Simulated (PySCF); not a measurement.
Gas-phase reaction: 2 N₂H₂ + 6 CH₃SiH₂ = 2 H₃SiN(CH₃)₂ + 2 CH₂NH + i-Si₄H₁₀

Energies from PySCF, thermal terms from the rigid-rotor harmonic-oscillator model, ideal gas at 1 bar. † marks an energy on the PBE0/def2-TZVP geometry and frequencies; other levels use their own. MP2 and CCSD(T) freeze the core. 6-31G* has spherical d functions here. Open shells (unrestricted): CH₃SiH₂ (multiplicity 2); the rest are closed-shell singlets. B3LYP is the form with VWN-RPA correlation. CH₃SiH₂, CH₂NH: computed as isolated molecules; such fragments, hydroxides, amides, oligomers or adducts are transient or little studied in the gas. MP2 isn't extrapolated to the basis-set limit; its ΔH°(298 K) is -947.6 kJ in def2-SVP and -973.9 kJ in def2-TZVPP. CCSD(T) isn't extrapolated to the basis-set limit. The harmonic model lacks anharmonicity and excited electronic states, which grow with temperature; levels with a mode under 35 cm⁻¹ are left out. Internal rotation in CH₃SiH₂, H₃SiN(CH₃)₂, i-Si₄H₁₀ is treated as a harmonic vibration of one conformer, which makes the entropy rough.

```json
[
 {"level": "B3LYP/6-31G*", "ΔE electronic, kJ": "-950", "ΔH°(298 K), kJ": "-924", "ΔS°(298 K), J/K": "-529", "ΔG°(600 K), kJ": "-607"},
 {"level": "CCSD(T)/def2-SVP†", "ΔE electronic, kJ": "-969", "ΔH°(298 K), kJ": "-944", "ΔS°(298 K), J/K": "-525", "ΔG°(600 K), kJ": "-629"},
 {"level": "HF/6-31G*", "ΔE electronic, kJ": "-776", "ΔH°(298 K), kJ": "-748", "ΔS°(298 K), J/K": "-528", "ΔG°(600 K), kJ": "-431"},
 {"level": "HF/def2-TZVP†", "ΔE electronic, kJ": "-764", "ΔH°(298 K), kJ": "-740", "ΔS°(298 K), J/K": "-525", "ΔG°(600 K), kJ": "-425"},
 {"level": "M06-2X/def2-TZVP†", "ΔE electronic, kJ": "-974", "ΔH°(298 K), kJ": "-949", "ΔS°(298 K), J/K": "-525", "ΔG°(600 K), kJ": "-634"},
 {"level": "MP2/def2-SVP†", "ΔE electronic, kJ": "-972", "ΔH°(298 K), kJ": "-948", "ΔS°(298 K), J/K": "-525", "ΔG°(600 K), kJ": "-633"},
 {"level": "MP2/def2-TZVPP†", "ΔE electronic, kJ": "-998", "ΔH°(298 K), kJ": "-974", "ΔS°(298 K), J/K": "-525", "ΔG°(600 K), kJ": "-659"},
 {"level": "PBE0/def2-SVP†", "ΔE electronic, kJ": "-962", "ΔH°(298 K), kJ": "-937", "ΔS°(298 K), J/K": "-525", "ΔG°(600 K), kJ": "-622"},
 {"level": "r2SCAN/def2-TZVP†", "ΔE electronic, kJ": "-918", "ΔH°(298 K), kJ": "-894", "ΔS°(298 K), J/K": "-525", "ΔG°(600 K), kJ": "-579"},
 {"level": "LDA/def2-TZVP†", "ΔE electronic, kJ": "-1102", "ΔH°(298 K), kJ": "-1077", "ΔS°(298 K), J/K": "-525", "ΔG°(600 K), kJ": "-762"},
 {"level": "ωB97M-V/def2-TZVP†", "ΔE electronic, kJ": "-1018", "ΔH°(298 K), kJ": "-993", "ΔS°(298 K), J/K": "-525", "ΔG°(600 K), kJ": "-678"}
]
```
ΔH° is lowest at LDA/def2-TZVP† and highest at HF/def2-TZVP†. No reference value is set beside these.
